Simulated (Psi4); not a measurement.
HNa, triplet, at the geometry of the source list (a higher spin typed on purpose: for a closed-shell molecule this is an excited state), with bond 2-1 at 1.6 times its length. Base run: CAM-B3LYP/def2-SVP (Psi4 1.11).

Geometry (Å):
```xyz
2

Na     0.4345     0.1318    -0.6354
H     -0.9559    -0.2900     1.3979
```
Charge 0, spin multiplicity 3.
Orbitals are unrestricted.
All else is at Psi4's defaults (density fitting).
Base energy -162.69266 Eh.

Each row names what was changed in the base input (with any setting that the change needs).

| change | ΔE vs base (mEh) | SCF cycles | grid points | basis functions | outcome |
|---|---|---|---|---|---|
| base | 0.000 | 6 | 43228 | 20 | converged |
| dft_spherical_points = 590 | -0.001 | 6 | 84477 | 20 | converged |
| diis_max_vecs = 3 | 0.000 | 7 | 43228 | 20 | converged |
| guess = core | 0.000 | 7 | 43228 | 20 | converged |
| soscf = true | 0.000 | 5 | 43228 | 20 | converged |
| cholesky_tolerance = 1e-3 (with scf_type cd) | - | - | - | - | input refused |
| dft_pruning_scheme = robust | 0.000 | 6 | 29470 | 20 | converged |
| basis_guess = true | 0.000 | 4 | 43228 | 20 | converged |
| d_convergence = 1e-10 | 0.000 | 10 | 43228 | 20 | converged |
| dft_nuclear_scheme = becke | 0.000 | 6 | 43191 | 20 | converged |
| df_basis_scf = def2-universal-jkfit | 0.000 | 6 | 43228 | 20 | converged |
| scf_type = cd | - | - | - | - | input refused |
| dft_spherical_points = 434 | -0.001 | 6 | 62127 | 20 | converged |

Open shells are given as the SCF converged; they aren't shown to be the lowest states, and a large step between rows can be another state.

- cholesky_tolerance = 1e-3 (with scf_type cd): ended with `psi4.driver.p4util.exceptions.ValidationError: SCF: SCF_TYPE (CD) not supported for range-separated functionals, plese use SCF_TYPE = 'DF' to automatically select the correct JK build.`
- scf_type = cd: ended with `psi4.driver.p4util.exceptions.ValidationError: SCF: SCF_TYPE (CD) not supported for range-separated functionals, plese use SCF_TYPE = 'DF' to automatically select the correct JK build.`
